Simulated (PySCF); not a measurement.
Gas-phase reaction: 2 C₃H₄ (cyclic) + 3 H₂ ⇌ 2 C₃H₇ (n-propyl)

Computed with PySCF and rigid-rotor harmonic-oscillator thermochemistry at 1 bar. Table values come from the NASA 1993 polynomials. † marks an energy on the PBE0/def2-TZVP geometry and frequencies. CCSD(T) freezes the core. Open shells (unrestricted): C₃H₇ (n-propyl) (multiplicity 2); the rest are closed-shell singlets. No R ln 2 is added for the mirror-image form of C₃H₇ (n-propyl). CCSD(T) isn't extrapolated to the basis-set limit. The harmonic model lacks anharmonicity and excited electronic states, which grow with temperature; levels with a mode under 35 cm⁻¹ are left out. Internal rotation in C₃H₇ (n-propyl) is treated as a harmonic vibration of one conformer, which makes the entropy rough. The table's entry may be an old estimate for C₃H₄ (cyclic), C₃H₇ (n-propyl) (not checked at source).

```json
[
 {"level": "table", "ΔH°(298 K), kJ": "-353.2", "minus table": "-", "ΔG°(2000 K), kJ": "302.7"},
 {"level": "CCSD(T)/def2-SVP†", "ΔH°(298 K), kJ": "-388.5", "minus table": "-35.3", "ΔG°(2000 K), kJ": "242.8"},
 {"level": "HF/def2-TZVP†", "ΔH°(298 K), kJ": "-505.1", "minus table": "-151.9", "ΔG°(2000 K), kJ": "126.2"},
 {"level": "PBE/def2-TZVP†", "ΔH°(298 K), kJ": "-358.0", "minus table": "-4.8", "ΔG°(2000 K), kJ": "273.3"},
 {"level": "PBE0/def2-QZVP†", "ΔH°(298 K), kJ": "-409.2", "minus table": "-56.0", "ΔG°(2000 K), kJ": "222.0"},
 {"level": "r2SCAN/def2-TZVP†", "ΔH°(298 K), kJ": "-412.2", "minus table": "-59.0", "ΔG°(2000 K), kJ": "219.0"},
 {"level": "ωB97X-V/def2-TZVP†", "ΔH°(298 K), kJ": "-388.1", "minus table": "-34.9", "ΔG°(2000 K), kJ": "243.1"}
]
```
